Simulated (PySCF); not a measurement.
Gas-phase reaction: 2 SnH₂F₂ + SnF₂ ⇌ SnH₂ + 2 SnHF₃

Computed with PySCF and rigid-rotor harmonic-oscillator thermochemistry at 1 bar. † marks an energy on the PBE0/def2-TZVP geometry and frequencies. MP2 freezes the core. All species are closed-shell singlets. Sn: scalar-relativistic def2 core potential, no spin-orbit coupling. SnH₂F₂, SnH₂, SnHF₃: computed as isolated molecules; such fragments, hydroxides, amides, oligomers or adducts are transient or little studied in the gas. MP2 isn't extrapolated to the basis-set limit.

r2SCAN/def2-TZVP† gives ΔH°(298 K) = 150 kJ.

What do LDA/def2-TZVP†, MP2/def2-TZVPP†, ωB97M-V/def2-TZVP† give?

LDA/def2-TZVP†: 160 kJ; MP2/def2-TZVPP†: 147 kJ; ωB97M-V/def2-TZVP†: 146 kJ. For scale, ΔH°(298 K) is 150 kJ at this level, 146 kJ at ωB97M-V/def2-TZVP†, and runs from 125 to 229 kJ over the 18 levels computed.
